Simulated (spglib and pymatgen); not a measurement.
**HoRhO₃ in Pnma**

```cif
data_Ho4O12Rh4
_chemical_formula_sum 'Ho4 Rh4 O12'
_space_group_name_H-M_alt 'Pnma'
_space_group_IT_number 62
_space_group_name_Hall '-P 2ac 2n'
_cell_length_a 5.73955
_cell_length_b 7.55043
_cell_length_c 5.20254
_cell_angle_alpha 90.000
_cell_angle_beta 90.000
_cell_angle_gamma 90.000
loop_
_atom_site_label
_atom_site_type_symbol
_atom_site_symmetry_multiplicity
_atom_site_Wyckoff_symbol
_atom_site_fract_x
_atom_site_fract_y
_atom_site_fract_z
_atom_site_occupancy
Ho1 Ho 4 c 0.41579 0.25000 0.03012 1
Rh1 Rh 4 a 0.00000 0.00000 0.00000 1
O1 O 8 d 0.18923 0.06240 0.32459 1
O2 O 4 c 0.05324 0.25000 0.86468 1
```

Task: Do the factor-group analysis of the Γ-point phonons.

Result: Point group mmm, 20 atoms in the primitive cell, 60 modes. Γ = 7Ag + 5B1g + 7B2g + 5B3g + 8Au + 10B1u + 8B2u + 10B3u. Acoustic: B1u + B2u + B3u. IR active: 9B1u + 7B2u + 9B3u. Raman active: 7Ag + 5B1g + 7B2g + 5B3g. Silent: 8Au. (Labels as in phonopy's character tables, standard setting.)

Structure: Materials Project mp-1212108, relaxed with DFT. Worked out with spglib and pymatgen to 0.01 Å.
